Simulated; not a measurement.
Z-matrix (Å, degrees):
```
Ga
Si 1 2.3853
Si 2 2.3477 1 111.03
Si 2 2.3501 3 110.87 1 121.26
Si 2 2.3544 3 110.01 4 120.02
Si 4 2.3610 2 106.83 3 -60.97
H 6 1.5130 4 109.66 2 -177.59
Si 6 2.3522 7 110.10 4 121.04
H 8 1.5031 6 110.66 7 54.17
H 8 1.5037 9 107.05 6 119.67
H 9 2.0078 8 150.74 10 -178.61
Si 11 1.5019 9 118.29 8 -1.43
H 12 1.5110 11 107.47 9 -178.54
H 10 2.0195 8 155.32 9 -177.85
Si 14 1.5035 10 115.91 8 -1.90
H 15 1.5117 14 107.11 10 -179.12
Si 8 2.3524 9 111.01 11 -59.26
H 17 1.5127 8 109.95 9 -57.56
Si 5 2.3612 2 107.01 3 60.58
H 19 1.5129 5 109.28 2 177.29
Si 19 2.3522 20 110.02 5 -120.93
H 21 1.5033 19 110.49 20 -54.37
H 21 1.5037 22 107.13 19 -120.01
H 22 2.0129 21 150.95 23 177.13
Si 24 1.5023 22 118.53 21 3.29
H 25 1.5112 24 107.44 22 177.53
H 23 2.0243 21 155.24 22 176.35
Si 27 1.5033 23 115.93 21 3.45
H 28 1.5116 27 107.19 23 178.55
Si 21 2.3523 22 111.06 24 57.56
H 30 1.5126 21 110.00 22 58.90
Si 6 2.3613 7 106.95 4 -119.91
Si 32 2.3603 6 112.33 7 -176.26
Si 33 2.3405 32 109.97 6 -179.19
Si 33 2.3416 34 113.46 32 123.44
Si 35 2.3592 33 108.36 34 59.17
H 36 1.5119 35 109.10 33 -177.19
Si 36 2.3569 37 109.73 35 -120.04
H 38 1.5037 36 109.94 37 56.88
H 38 1.5038 39 106.77 36 118.70
H 39 2.0166 38 150.81 40 -179.71
Si 41 1.5024 39 118.15 38 -0.24
H 42 1.5112 41 107.36 39 -179.85
H 40 2.0187 38 153.58 39 -179.80
Si 44 1.5030 40 116.42 38 -0.12
H 45 1.5115 44 107.20 40 -179.92
Si 38 2.3569 39 110.07 41 -61.11
H 47 1.5119 38 109.72 39 -57.55
Si 47 2.3599 48 109.90 34 -119.62
Si 49 2.3427 47 107.16 48 -178.44
Si 50 2.3421 49 113.41 47 61.55
Si 32 2.3612 33 112.40 34 -55.54
H 52 1.5129 32 106.93 33 175.95
Si 52 2.3526 53 110.09 32 118.80
H 54 1.5032 52 110.51 53 -53.77
H 54 1.5037 55 107.01 52 -119.67
H 55 2.0101 54 150.81 56 177.30
Si 57 1.5019 55 118.20 54 3.03
H 58 1.5110 57 107.48 55 177.77
H 56 2.0209 54 154.94 55 177.10
Si 60 1.5035 56 116.23 54 2.67
H 61 1.5116 60 107.14 56 178.79
Si 54 2.3530 55 111.03 57 58.05
H 63 1.5126 54 109.91 55 57.95
Si 52 2.3608 53 109.86 32 -119.87
Si 65 2.3492 52 106.41 53 177.34
Si 66 2.3477 65 111.07 52 61.24
Si 66 2.3557 67 109.92 63 178.31
Si 68 2.3610 66 107.44 67 -60.32
H 69 1.5131 68 109.10 66 -177.73
Si 69 2.3517 70 110.03 68 120.64
H 71 1.5032 69 110.60 70 54.94
H 71 1.5036 72 107.14 69 119.94
H 72 2.0109 71 151.10 73 -178.59
Si 74 1.5023 72 118.41 71 -1.54
H 75 1.5112 74 107.42 72 -178.37
H 73 2.0198 71 155.47 72 -177.55
Si 77 1.5033 73 115.76 71 -2.10
H 78 1.5116 77 107.17 73 -179.13
Si 71 2.3518 72 110.97 74 -58.91
H 80 1.5127 71 110.05 72 -58.44
Si 69 2.3616 70 107.08 68 -120.31
Si 4 2.3620 2 109.68 3 59.55
H 83 1.5121 4 110.67 2 -178.70
Si 65 2.3624 66 109.74 67 -59.26
H 85 1.5121 65 110.65 66 178.59
Si 5 2.3632 2 109.68 3 -60.26
H 87 1.5122 5 110.44 2 179.30
Si 12 2.3634 11 114.10 9 64.26
H 89 1.5119 12 110.10 11 45.35
Si 58 2.3634 57 114.06 55 -64.99
H 91 1.5119 58 110.12 57 -45.39
Si 68 2.3636 66 109.57 67 60.36
H 93 1.5122 68 110.33 66 -179.23
Si 3 2.3638 2 109.18 4 -59.63
H 95 1.5122 3 110.80 2 179.46
Si 25 2.3638 24 113.90 22 -65.09
H 97 1.5118 25 110.04 24 -46.29
Si 67 2.3639 66 109.19 65 59.30
H 99 1.5122 67 110.77 66 -179.42
Si 75 2.3640 74 113.96 72 64.29
H 101 1.5119 75 110.02 74 46.19
Si 12 2.3646 11 114.21 9 -61.47
H 103 1.5129 12 109.89 11 -44.15
Si 75 2.3652 74 113.99 72 -61.29
H 105 1.5130 75 109.65 74 -44.68
Si 83 2.3662 84 109.53 15 -108.72
H 107 1.5032 83 113.66 84 -47.38
H 107 1.5114 108 107.32 87 117.09
H 108 2.0319 107 117.70 109 -179.81
Si 110 1.5038 108 152.88 107 -0.43
H 111 1.5038 110 107.25 108 -179.48
H 112 2.0298 111 153.64 110 -179.60
Si 113 1.5031 112 117.13 111 -0.55
H 114 1.5114 113 107.32 112 -179.62
Si 111 2.3527 110 110.31 108 60.32
H 116 1.5128 111 109.88 110 58.67
Si 111 2.3528 110 110.43 108 -59.38
H 118 1.5128 111 109.78 110 -59.50
```
Charge 0, spin multiplicity 2.

**Question.** What is the computed total energy, highest occupied spin orbital and dipole moment (PBE-D3(BJ)/def2-SVP run with an electronic-structure code)?

**Answer.** 
total energy: -18738.5177 Ha
highest occupied spin orbital: -5.44 eV
dipole moment: 0.306 e·Å
